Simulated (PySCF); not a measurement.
Gas-phase reaction: 6 CHF = 2 CH2CHF + C2F4

Energies from PySCF, thermal terms from the rigid-rotor harmonic-oscillator model, ideal gas at 1 bar. † marks an energy on the PBE0/def2-TZVP geometry and frequencies; other levels use their own. CCSD(T) freezes the core. 6-31G* has spherical d functions here. All species are closed-shell singlets. B3LYP is the form with VWN-RPA correlation. CHF: computed as isolated molecules; such fragments, hydroxides, amides, oligomers or adducts are transient or little studied in the gas. CCSD(T) isn't extrapolated to the basis-set limit; its ΔH°(298 K) is -1831.1 kJ in def2-SVP and -1806.3 kJ in def2-TZVPP. The harmonic model lacks anharmonicity and excited electronic states, which grow with temperature; levels with a mode under 35 cm⁻¹ are left out.

ΔH° and ΔS° at 298 K: B3LYP/6-31G* -1880 kJ, -535 J/K; B3LYP/def2-TZVP† -1837 kJ, -536 J/K; BLYP/def2-TZVP† -1790 kJ, -536 J/K; CCSD(T)/def2-TZVPP† -1806 kJ, -536 J/K.

Q: With the heat capacities included, give log10 K (1 bar) at 600, 1000, 1200, 1800, 2500 K from B3LYP/6-31G*, B3LYP/def2-TZVP†, BLYP/def2-TZVP†, CCSD(T)/def2-TZVPP†.

A: 
```
T (K)  B3LYP/6-31G*  B3LYP/def2-TZVP†  BLYP/def2-TZVP†  CCSD(T)/def2-TZVPP†
-----  ------------  ----------------  ---------------  -------------------
600           135.6             131.8            127.8                129.1
1000           70.2              67.9             65.5                 66.3
1200           54.0              52.1             50.0                 50.7
1800           27.1              25.8             24.4                 24.9
2500           12.2              11.3             10.3                 10.6
```
